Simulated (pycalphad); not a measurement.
Phase fractions of Ti-35.69Ta (wt.%)

Computed with pycalphad from the COST 507 light-alloy database (1999), at 1 atm. The database dates from 1999; later assessments differ in places, in temperatures and in the compounds included. Phase fractions are per mole of atoms. Diffusion is slow at the low end, where real alloys seldom reach equilibrium.

| T (°C) | liquid | bcc | hcp |
|---|---|---|---|
| 1827 | 1.000 | - | - |
| 1727 | - | 1.000 | - |
| 727 | - | 0.979 | 0.021 |
| 627 | - | 0.269 | 0.731 |
| 527 | - | 0.152 | 0.848 |
| 427 | - | 0.137 | 0.863 |
| 327 | - | 0.132 | 0.868 |
| 227 | - | 0.130 | 0.870 |
